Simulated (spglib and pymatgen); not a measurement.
## In5S5Cl in P2₁/m

Space group P2₁/m (No. 11); a = 8.984 Å, b = 3.936 Å, c = 15.227 Å, α = γ = 90.00°, β = 93.69°

| atom | site | symmetry | x | y | z |
|---|---|---|---|---|---|
| In | 2e | m | 0.6573 | 0.2500 | 0.4458 |
| In | 2e | m | 0.1359 | 0.2500 | 0.0635 |
| In | 2e | m | 0.0437 | 0.2500 | 0.6452 |
| In | 2e | m | 0.2378 | 0.7500 | 0.2914 |
| In | 2e | m | 0.3697 | 0.2500 | 0.8426 |
| S | 2e | m | 0.5347 | 0.2500 | 0.5993 |
| S | 2e | m | 0.1667 | 0.2500 | 0.5009 |
| S | 2e | m | 0.3171 | 0.2500 | 0.1997 |
| S | 2e | m | 0.0343 | 0.2500 | 0.9003 |
| S | 2e | m | 0.7909 | 0.2500 | 0.2971 |
| Cl | 2e | m | 0.3271 | 0.7500 | 0.0070 |

**Question.** Expand the sites to the full conventional cell.

**Answer.** 22 atoms, in fractional coordinates:

```csv
atom,x,y,z
In,0.3427,0.7500,0.5542
In,0.6573,0.2500,0.4458
In,0.1359,0.2500,0.0635
In,0.8641,0.7500,0.9365
In,0.0437,0.2500,0.6452
In,0.9563,0.7500,0.3548
In,0.2378,0.7500,0.2914
In,0.7622,0.2500,0.7086
In,0.3697,0.2500,0.8426
In,0.6303,0.7500,0.1574
S,0.4653,0.7500,0.4007
S,0.5347,0.2500,0.5993
S,0.1667,0.2500,0.5009
S,0.8333,0.7500,0.4991
S,0.3171,0.2500,0.1997
S,0.6829,0.7500,0.8003
S,0.0343,0.2500,0.9003
S,0.9657,0.7500,0.0997
S,0.2091,0.7500,0.7029
S,0.7909,0.2500,0.2971
Cl,0.3271,0.7500,0.0070
Cl,0.6729,0.2500,0.9930
```

The structure is the DFT-relaxed one (GGA, GGA+U or r2SCAN) of Materials Project entry mp-31263. Analysis: spglib and pymatgen, 0.01 Å.
